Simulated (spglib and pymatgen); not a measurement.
**CsYbCl3 structure problem**

```
CELL_PARAMETERS angstrom
      5.42572     0.00000     0.00000
      0.00000     5.42572     0.00000
      0.00000     0.00000     5.42572
ATOMIC_POSITIONS crystal
  Cs 0.00000 0.00000 0.00000
  Yb 0.50000 0.50000 0.50000
  Cl 0.50000 0.50000 0.00000
  Cl 0.00000 0.50000 0.50000
  Cl 0.50000 0.00000 0.50000
```

### Question
Give the reciprocal lattice vectors (with 2π) and the volume of the Brillouin zone.

### Answer
rows in 1/Å:
```
1.1580  0.0000  0.0000
0.0000  1.1580  0.0000
0.0000  0.0000  1.1580
```

Zone volume 1.553 Å⁻³.

### Question
Reduce the Γ-centred 4×4×4 Monkhorst–Pack mesh by symmetry and time reversal: how many points are left?

### Answer
10 of 64.

Structure: Materials Project mp-1070599, relaxed with DFT. Worked out with spglib and pymatgen to 0.01 Å.
